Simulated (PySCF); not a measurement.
Gas-phase reaction: GaCl + NH2 + Cl ⇌ GaCl2NH2

Energies from PySCF (xtb for GFN2), thermal terms from the rigid-rotor harmonic-oscillator model, ideal gas at 1 bar. † marks an energy on the PBE0/def2-TZVP geometry and frequencies; other levels use their own. CCSD(T) freezes the core. 6-31G* has spherical d functions here. Open shells (unrestricted): NH2 (multiplicity 2), Cl (multiplicity 2, electronic degeneracy 6); the rest are closed-shell singlets. GFN2 has no spin-polarisation term. Spin-orbit splitting is ignored; it lowers the true energy and changes the entropy of Cl. B3LYP is the form with VWN-RPA correlation. Ga: all electrons, no relativistic terms. GaCl2NH2: computed as isolated molecules; such fragments, hydroxides, amides, oligomers or adducts are transient or little studied in the gas. CCSD(T) isn't extrapolated to the basis-set limit; its ΔH°(298 K) is -558.8 kJ in def2-SVP and -579.8 kJ in def2-TZVPP. The harmonic model lacks anharmonicity and excited electronic states, which grow with temperature; levels with a mode under 35 cm⁻¹ are left out. Soft modes under 120 cm⁻¹ make the harmonic entropy rough for GaCl2NH2. Warning, point group unlike the PBE0 one: GaCl2NH2 (B3LYP/6-31G*, GFN2-xTB).

ΔH° and ΔS° at 298 K: B3LYP/6-31G* -505 kJ, -260 J/K; CCSD(T)/def2-TZVPP† -580 kJ, -255 J/K; GFN2-xTB -638 kJ, -252 J/K.

**Question.** With the heat capacities included, give log10 K (1 bar) at 600, 800, 1400, 1600, 2500 K from B3LYP/6-31G*, CCSD(T)/def2-TZVPP†, GFN2-xTB.

**Answer.** 
| T (K) | B3LYP/6-31G* | CCSD(T)/def2-TZVPP† | GFN2-xTB |
|---|---|---|---|
| 600 | 30.4 | 37.2 | 42.5 |
| 800 | 19.4 | 24.7 | 28.7 |
| 1400 | 5.5 | 8.7 | 11.1 |
| 1600 | 3.2 | 6.0 | 8.2 |
| 2500 | -2.4 | -0.5 | 0.9 |
